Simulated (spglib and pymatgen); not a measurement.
Space group Pnma (No. 62); a = 11.298 Å, b = 7.102 Å, c = 9.301 Å, α = 90.00°, β = 90.00°, γ = 90.00°

```tsv
atom	site	symmetry	x	y	z
Rb	4c	.m.	0.1801	0.2500	0.3347
Fe	4c	.m.	0.0675	0.2500	0.8124
Cl	4c	.m.	0.2194	0.2500	0.9584
Cl	4c	.m.	0.1028	0.7500	0.0759
Cl	8d	1	0.0806	0.0003	0.6729
```

Expand the sites to the full conventional cell.

24 atoms, in fractional coordinates:

| atom | x | y | z |
|---|---|---|---|
| Rb | 0.1801 | 0.2500 | 0.3347 |
| Rb | 0.3199 | 0.7500 | 0.8347 |
| Rb | 0.6801 | 0.2500 | 0.1653 |
| Rb | 0.8199 | 0.7500 | 0.6653 |
| Fe | 0.0675 | 0.2500 | 0.8124 |
| Fe | 0.4325 | 0.7500 | 0.3124 |
| Fe | 0.5675 | 0.2500 | 0.6876 |
| Fe | 0.9325 | 0.7500 | 0.1876 |
| Cl | 0.2194 | 0.2500 | 0.9583 |
| Cl | 0.2806 | 0.7500 | 0.4583 |
| Cl | 0.7194 | 0.2500 | 0.5417 |
| Cl | 0.7806 | 0.7500 | 0.0417 |
| Cl | 0.1028 | 0.7500 | 0.0759 |
| Cl | 0.3972 | 0.2500 | 0.5759 |
| Cl | 0.6028 | 0.7500 | 0.4241 |
| Cl | 0.8972 | 0.2500 | 0.9241 |
| Cl | 0.0806 | 0.0003 | 0.6729 |
| Cl | 0.0806 | 0.4997 | 0.6729 |
| Cl | 0.4194 | 0.5003 | 0.1729 |
| Cl | 0.4194 | 0.9997 | 0.1729 |
| Cl | 0.5806 | 0.0003 | 0.8271 |
| Cl | 0.5806 | 0.4997 | 0.8271 |
| Cl | 0.9194 | 0.5003 | 0.3271 |
| Cl | 0.9194 | 0.9997 | 0.3271 |

Structure: Materials Project mp-504968, relaxed with DFT. (spglib and pymatgen; tolerance 0.01 Å.)
